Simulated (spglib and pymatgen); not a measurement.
V₃AgO₈: a form to analyse

Given:

```cif
data_Ag2O16V6
_chemical_formula_sum 'V6 Ag2 O16'
_space_group_name_H-M_alt 'P 1'
_space_group_IT_number 1
_cell_length_a 7.19254
_cell_length_b 3.57189
_cell_length_c 12.10666
_cell_angle_alpha 90.000
_cell_angle_beta 106.945
_cell_angle_gamma 90.000
loop_
_space_group_symop_operation_xyz
  'x, y, z'
loop_
_atom_site_label
_atom_site_type_symbol
_atom_site_fract_x
_atom_site_fract_y
_atom_site_fract_z
_atom_site_occupancy
V1 V 0.88050 0.25000 0.07630 1
V2 V 0.11950 0.75000 0.92370 1
V3 V 0.74090 0.25000 0.80740 1
V4 V 0.25910 0.75000 0.19260 1
V5 V 0.68450 0.25000 0.54240 1
V6 V 0.31550 0.75000 0.45760 1
Ag1 Ag 0.19110 0.25000 0.68490 1
Ag2 Ag 0.80890 0.75000 0.31510 1
O1 O 0.52290 0.25000 0.71840 1
O2 O 0.47710 0.75000 0.28160 1
O3 O 0.77860 0.25000 0.18050 1
O4 O 0.22140 0.75000 0.81950 1
O5 O 0.39750 0.25000 0.45860 1
O6 O 0.60250 0.75000 0.54140 1
O7 O 0.80460 0.25000 0.44600 1
O8 O 0.19540 0.75000 0.55400 1
O9 O 0.17610 0.25000 0.17380 1
O10 O 0.82390 0.75000 0.82620 1
O11 O 0.04570 0.25000 0.92930 1
O12 O 0.95430 0.75000 0.07070 1
O13 O 0.85980 0.25000 0.67580 1
O14 O 0.14020 0.75000 0.32420 1
O15 O 0.68790 0.25000 0.94770 1
O16 O 0.31210 0.75000 0.05230 1
```

Task: Reduce this cell to its standard setting and name the space group.

Result: Monoclinic, point group 2/m, Pearson symbol mP24; the primitive cell holds 24 atoms. Sites, in one of the equivalent choices of origin:

Space group P2₁/m (No. 11); a = 7.193 Å, b = 3.572 Å, c = 12.107 Å, α = γ = 90.00°, β = 106.94°

| atom | site | symmetry | x | y | z |
|---|---|---|---|---|---|
| V | 2e | m | 0.8805 | 0.2500 | 0.0763 |
| V | 2e | m | 0.2591 | 0.7500 | 0.1926 |
| V | 2e | m | 0.6845 | 0.2500 | 0.5424 |
| Ag | 2e | m | 0.1911 | 0.2500 | 0.6849 |
| O | 2e | m | 0.5229 | 0.2500 | 0.7184 |
| O | 2e | m | 0.7786 | 0.2500 | 0.1805 |
| O | 2e | m | 0.3975 | 0.2500 | 0.4586 |
| O | 2e | m | 0.1954 | 0.7500 | 0.5540 |
| O | 2e | m | 0.1761 | 0.2500 | 0.1738 |
| O | 2e | m | 0.0457 | 0.2500 | 0.9293 |
| O | 2e | m | 0.1402 | 0.7500 | 0.3242 |
| O | 2e | m | 0.3121 | 0.7500 | 0.0523 |

The structure is the DFT-relaxed one (GGA, GGA+U or r2SCAN) of Materials Project entry mp-1100976. Analysis: spglib and pymatgen, 0.01 Å.
